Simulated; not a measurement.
Input file for the program: U-B3LYP/cc-pV(T+d)Z on SiF, 2S+1 = 2, a point of a bond scan (R = 1.943 Å). Files ending in .json are basis or fitting sets from the Basis Set Exchange.

Input for the program:
```yaml
crystal:
  periodic: [false, false, false]
  atoms:
    - {symbol: Si, position_ang: [-0.00000000, -0.00000000, -0.63347173]}
    - {symbol: F, position_ang: [0.00000000, 0.00000000, 1.30917491]}
basis:
  gaussian:
    orbitals: cc-pV_T+d_Z.json
hamiltonian:
  xc: {name: B3LYP}
magnetization: {spin_polarized: true, initial_magnetization: 1}
```

The head of its log:

```
WARN dft: RAYON_NUM_THREADS=1 ignored (pool sized by the plan → 1); use --threads N
Functional definition: B3LYP
integrals: 0.01 GiB planned
463 factors; their error is unknown
mean field: 0.17 GiB planned
mean field evaluation 1: about -10591.9536 eV, gradient 2.9e1 eV
mean field evaluation 2: about -10525.5785 eV, gradient 1.3e2 eV
```

Problem. Give the final energy of this run.

Solution. -389.3511 hartree.
